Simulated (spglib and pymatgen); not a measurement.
```
CELL_PARAMETERS angstrom
      6.18897    -3.96651     0.00000
      6.18897     3.96651     0.00000
     -6.10329     0.00000     6.85485
ATOMIC_POSITIONS crystal
  Cr 0.73452 0.26548 0.50000
  Cr 0.26548 0.73452 0.50000
  Cr 0.26554 0.26554 0.00983
  Cr 0.73446 0.73446 0.99017
  Cr 0.00000 0.00000 0.00000
  Te 0.54580 0.54580 0.33433
  Te 0.45420 0.45420 0.66567
  Te 0.96653 0.45709 0.16894
  Te 0.03347 0.54291 0.83106
  Te 0.54291 0.03347 0.83106
  Te 0.45709 0.96653 0.16894
  Te 0.02757 0.02757 0.32623
  Te 0.97243 0.97243 0.67377
```

Give the reciprocal lattice vectors (with 2π) and the volume of the Brillouin zone.

rows in 1/Å:
```
 0.5076  -0.7920   0.4520
 0.5076   0.7920   0.4520
 0.0000   0.0000   0.9166
```

Zone volume 0.7370 Å⁻³.

Reduce the Γ-centred 4×4×4 Monkhorst–Pack mesh by symmetry and time reversal: how many points are left?

24 of 64.

The structure is the DFT-relaxed one (GGA, GGA+U or r2SCAN) of Materials Project entry mp-1213754. By spglib and pymatgen, symprec 0.01 Å.
